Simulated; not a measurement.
composition Si7Ge, cell Si56Ge8, held well above this temperature first [in the run: it was liquid; mean temperature 2057 K (target 2060 K); density 2.76 g/cm³, volume +7 % from the start cell's; one k-point, which a denser mesh shifts by 0.1 GPa in pressure and 0.10 eV/Å in forces]. The atoms began on random sites, so units and networks may differ from a laboratory melt's. Bonds are counted up to Ge-Ge 3.22 Å, Ge-Si 3.62 Å, Si-Si 3.30 Å.

Problem. What distribution of Si-Si-Si angles does PBE give?

Solution. mean 98°, standard deviation 33°.
```
angle (°) | p (1/°)
      1.5 |  0.0000
      4.5 |  0.0000
      7.5 |  0.0000
     10.5 |  0.0000
     13.5 |  0.0000
     16.5 |  0.0000
     19.5 |  0.0000
     22.5 |  0.0000
     25.5 |  0.0000
     28.5 |  0.0000
     31.5 |  0.0000
     34.5 |  0.0000
     37.5 |  0.0001
     40.5 | ## 0.0008
     43.5 | ######### 0.0032
     46.5 | #################### 0.0071
     49.5 | ########################### 0.0097
     52.5 | ############################## 0.0108
     55.5 | ############################## 0.0106
     58.5 | ############################# 0.0104
     61.5 | ########################### 0.0098
     64.5 | ########################## 0.0092
     67.5 | ######################### 0.0090
     70.5 | ######################## 0.0087
     73.5 | ########################## 0.0092
     76.5 | ######################### 0.0091
     79.5 | ########################## 0.0093
     82.5 | ########################### 0.0096
     85.5 | ############################ 0.0100
     88.5 | ############################ 0.0101
     91.5 | ############################ 0.0099
     94.5 | ############################ 0.0100
     97.5 | ############################# 0.0104
    100.5 | ########################### 0.0097
    103.5 | ########################### 0.0096
    106.5 | ########################### 0.0098
    109.5 | ########################### 0.0095
    112.5 | ########################## 0.0094
    115.5 | ######################### 0.0090
    118.5 | ######################### 0.0089
    121.5 | ####################### 0.0082
    124.5 | ###################### 0.0078
    127.5 | ###################### 0.0078
    130.5 | #################### 0.0074
    133.5 | ################### 0.0068
    136.5 | ################## 0.0065
    139.5 | ################ 0.0059
    142.5 | ################ 0.0057
    145.5 | ############## 0.0052
    148.5 | ############# 0.0048
    151.5 | ############# 0.0046
    154.5 | ########### 0.0041
    157.5 | ########## 0.0036
    160.5 | ######## 0.0031
    163.5 | ######## 0.0028
    166.5 | ###### 0.0023
    169.5 | ##### 0.0017
    172.5 | #### 0.0013
    175.5 | ## 0.0008
    178.5 | # 0.0003
```
